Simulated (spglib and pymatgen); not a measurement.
## W$_{3}$(SeS$_{2}$)$_{2}$ in P-6m2

```cif
data_S4Se2W3
_chemical_formula_sum 'W3 Se2 S4'
_space_group_name_H-M_alt 'P-6m2'
_space_group_IT_number 187
_space_group_name_Hall 'P -6 2'
_cell_length_a 3.22621
_cell_length_b 3.22621
_cell_length_c 29.16796
_cell_angle_alpha 90.000
_cell_angle_beta 90.000
_cell_angle_gamma 120.000
loop_
_atom_site_label
_atom_site_type_symbol
_atom_site_symmetry_multiplicity
_atom_site_Wyckoff_symbol
_atom_site_fract_x
_atom_site_fract_y
_atom_site_fract_z
_atom_site_occupancy
W1 W 2 g 0.00000 0.00000 0.26883 1
W2 W 1 d 0.33333 0.66667 0.50000 1
Se1 Se 2 g 0.00000 0.00000 0.44178 1
S1 S 2 h 0.33333 0.66667 0.21586 1
S2 S 2 h 0.33333 0.66667 0.32180 1
```

Question: How many optical modes are there at Γ, of which symmetry, and which show in IR and Raman spectra?

Answer: Point group -6m2, 9 atoms in the primitive cell, 27 modes. Γ = 4A1' + 5E' + 5A2'' + 4E''. Acoustic: E' + A2''. IR active: 4E' + 4A2''. Raman active: 4A1' + 4E' + 4E''. Silent: none. (Labels as in phonopy's character tables, standard setting.)

Question: State what symmetry allows for the dielectric, piezoelectric and elastic tensors.

Answer: 
| Item | Value |
|---|---|
| Point group | -6m2 |
| Centre of inversion | no |
| Chiral (Sohncke) group | no |
| Spontaneous polarisation | forbidden |
| Dielectric tensor | 2 independent; non-zero ε11, ε22, ε33 |
| Piezoelectric tensor | 1 independent; non-zero d16, d21, d22 |
| Elastic tensor | 5 independent; non-zero C11, C12, C13, C22, C23, C33, C44, C55, C66 |

(Cartesian frame: a along x, b in the xy plane; Voigt indices.)

Coordinates from mp-1025584 of the Materials Project (computed, not measured). Analysis: spglib and pymatgen, 0.01 Å.
